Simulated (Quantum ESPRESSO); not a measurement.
Input and output of a self-consistent single point for BP (R3m, 2 atoms in the cell) (Quantum ESPRESSO).

Level of theory: PBE, SSSP 1.1.2 efficiency (PBE) pseudopotentials (plane waves; Quantum ESPRESSO).

```
BP
1.0
    0.00000     2.28135     2.28135
    2.28135     0.00000     2.28135
    2.28135     2.28135     0.00000
B P
1 1
Direct
  0.00633   0.00633   0.00633
  0.25000   0.25000   0.25000
```

Reference input (self-consistent single point, DFT, PBE, plane waves, SSSP 1.1.2 efficiency (PBE) pseudopotentials): ecutwfc = 40 Ry; ecutrho = 320 Ry; occupations = smearing; smearing = fermi-dirac; degauss = 0.0036749 Ry; potentials = {B: b_pbe_v1.4.uspp.F.UPF, P: P.pbe-n-rrkjus_psl.1.0.0.UPF}; K_POINTS = automatic 9 9 9 0 0 0; conv_thr = 1e-10 Ry; mixing_beta = 0.5. This run's input differs from it in these lines:

```diff
@@ -29,3 +29,3 @@
 K_POINTS automatic
-9 9 9  0 0 0
+24 24 24  0 0 0
 CELL_PARAMETERS angstrom
```

The program printed (abridged):

```
     Self-consistent Calculation

     iteration #  1     ecut=    40.00 Ry     beta= 0.50

     total energy              =     -20.47600379 Ry
     estimated scf accuracy    <       0.15260127 Ry

     iteration #  2     ecut=    40.00 Ry     beta= 0.50

     total energy              =     -20.49775966 Ry
     estimated scf accuracy    <       0.01125627 Ry

     iteration #  3     ecut=    40.00 Ry     beta= 0.50

     total energy              =     -20.49816623 Ry
     estimated scf accuracy    <       0.00198785 Ry

   [... 5 blocks of this kind left out ...]

     iteration #  9     ecut=    40.00 Ry     beta= 0.50

     total energy              =     -20.49831596 Ry
     estimated scf accuracy    <          4.3E-10 Ry

     iteration # 10     ecut=    40.00 Ry     beta= 0.50
     End of self-consistent calculation

     Number of k-points >= 100: set verbosity='high' to print the bands.

     the Fermi energy is     9.7210 ev

!    total energy              =     -20.49831596 Ry
     estimated scf accuracy    <          2.7E-12 Ry
     smearing contrib. (-TS)   =      -0.00000001 Ry
     internal energy E=F+TS    =     -20.49831595 Ry

     convergence has been achieved in  10 iterations

     Forces acting on atoms (cartesian axes, Ry/au):

     atom    1 type  1   force =    -0.02258003   -0.02258003   -0.02258003
     atom    2 type  2   force =     0.02258003    0.02258003    0.02258003

     Total force =     0.055310     Total SCF correction =     0.000000

          total   stress  (Ry/bohr**3)                   (kbar)     P=      -12.47
  -0.00008479   0.00009998   0.00009998          -12.47       14.71       14.71
   0.00009998  -0.00008479   0.00009998           14.71      -12.47       14.71
   0.00009998   0.00009998  -0.00008479           14.71       14.71      -12.47

   JOB DONE.
```

The run converged in 10 iterations. Against the reference run the free energy is nearly the same (within 1 meV/atom), the pressure moves little (-1.24 to -1.25 GPa), the largest force stays at 1.006 eV/Å and the gap on the mesh goes from 1.042 to 1.023 eV.

The starting cell has typed, rounded lattice constants, without a prior relaxation at this level. Its lattice was rescaled by up to half a per cent. One atom was moved a little off its site on purpose. Forces in this geometry exceed 1 eV/Å.

Cost on one core of a shared machine: roughly 60 s.
